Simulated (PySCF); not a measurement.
PySCF input for disilene (H4Si2), SMILES [SiH2]=[SiH2], C-PCM-PBE0/def2-SVP. Geometry: TPSSh-D3(BJ)/def2-TZVP.

```python
import numpy as np
from pyscf import gto, scf, dft
from pyscf.solvent import pcm

mol = gto.M(
    atom='''
    Si   -1.07455016   -0.05970253    0.00000000
    Si    1.07455016    0.05970253   -0.00000000
    H    -1.82979542    0.24542281   -1.23296016
    H    -1.82979543    0.24542281    1.23296014
    H     1.82979542   -0.24542281    1.23296016
    H     1.82979543   -0.24542281   -1.23296014
    ''',
    basis='def2-SVP',
    charge=0,
    spin=0,
    max_memory=1600,
    verbose=3,
)
mf = dft.RKS(mol, xc='pbe0').density_fit(auxbasis='def2-universal-jkfit')
mf.grids.level = 3
mf.conv_tol = 1e-9
mf.max_cycle = 100
mf.kernel()
res = {}
for name, eps in {'water': 78.355, 'ethylethanoate': 5.9867, 'chlorobenzene': 5.6968}.items():
    s = mf.PCM()
    s.with_solvent.method, s.with_solvent.eps, s.with_solvent.lebedev_order = 'C-PCM', eps, 29
    s.kernel(mf.make_rdm1())
    res[name] = (s.e_tot, eps, s.dip_moment(), s.mo_energy, s.converged)
    print(f'{name}: electrostatic solvation free energy {(s.e_tot - mf.e_tot) * 627.509474:.3f} kcal/mol')
```

It prints:

```
converged SCF energy = -580.882265570222

WARN: PCM is an experimental feature. It is still in testing.
Features and APIs may be changed in the future.

converged SCF energy = -580.883170010987
Dipole moment(X, Y, Z, Debye): -0.00000, -0.00000, -0.00000
water: electrostatic solvation free energy -0.568 kcal/mol

WARN: PCM is an experimental feature. It is still in testing.
Features and APIs may be changed in the future.

converged SCF energy = -580.88301916992
Dipole moment(X, Y, Z, Debye): -0.00000, -0.00000, -0.00000
ethylethanoate: electrostatic solvation free energy -0.473 kcal/mol

WARN: PCM is an experimental feature. It is still in testing.
Features and APIs may be changed in the future.

converged SCF energy = -580.883010972055
Dipole moment(X, Y, Z, Debye): -0.00000, -0.00000, -0.00000
chlorobenzene: electrostatic solvation free energy -0.468 kcal/mol
```

Self-consistency was reached.
